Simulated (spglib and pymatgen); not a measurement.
Space group Cmcm (No. 63); a = 3.754 Å, b = 6.551 Å, c = 16.293 Å, α = β = γ = 90.00°

```csv
atom,site,symmetry,x,y,z
Cu,8f,m..,0.0000,0.3380,0.1066
Cu,4c,m2m,0.0000,0.6360,0.2500
S,8f,m..,0.0000,0.0042,0.0642
S,4c,m2m,0.0000,0.3048,0.2500
```

Q: How many optical modes are there at Γ, of which symmetry, and which show in IR and Raman spectra?

A: Point group mmm, 12 atoms in the primitive cell, 36 modes. Γ = 6Ag + 4B1g + 2B2g + 6B3g + 2Au + 6B1u + 6B2u + 4B3u. Acoustic: B1u + B2u + B3u. IR active: 5B1u + 5B2u + 3B3u. Raman active: 6Ag + 4B1g + 2B2g + 6B3g. Silent: 2Au. (Labels as in phonopy's character tables, standard setting.)

Coordinates from mp-555599 of the Materials Project (computed, not measured). (spglib and pymatgen; tolerance 0.01 Å.)
